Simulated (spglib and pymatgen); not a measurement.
PrMnCoGe2: one structure

A powder of PrMnCoGe₂ is tetragonal.

Simulated powder pattern, Fe Kα, λ = 1.93735 Å (kinematic, ideal powder, no thermal factors, no anomalous dispersion; the 18 strongest lines at most, above 1 %, up to 2θ = 90°):

```tsv
2θ (°)	I/Imax (%)
29.50	4.8
39.26	30
42.60	100
42.99	4.7
44.99	93
56.73	60
59.62	10.0
62.12	34
65.23	1.2
73.46	43
73.73	3.7
80.21	18
84.42	20
89.07	27
```

Problem. Assign Miller indices and find the cell.

Solution. Centring I, a = b = 4.078 Å, c = 10.574 Å, α = β = γ = 90.00°. Lines: 29.50° (101), 39.26° (110), 42.60° (103), 42.99° (004), 44.99° (112), 56.73° (200), 59.62° (114), 62.12° (105), 65.23° (211), 73.46° (213), 73.73° (204), 80.21° (116), 84.42° (220), 89.07° (215). The structure behind the pattern has space group I-4m2 (No. 119); the lines alone need not fix it.

The structure is the DFT-relaxed one (GGA, GGA+U or r2SCAN) of Materials Project entry mp-1219804. By spglib and pymatgen, symprec 0.01 Å.
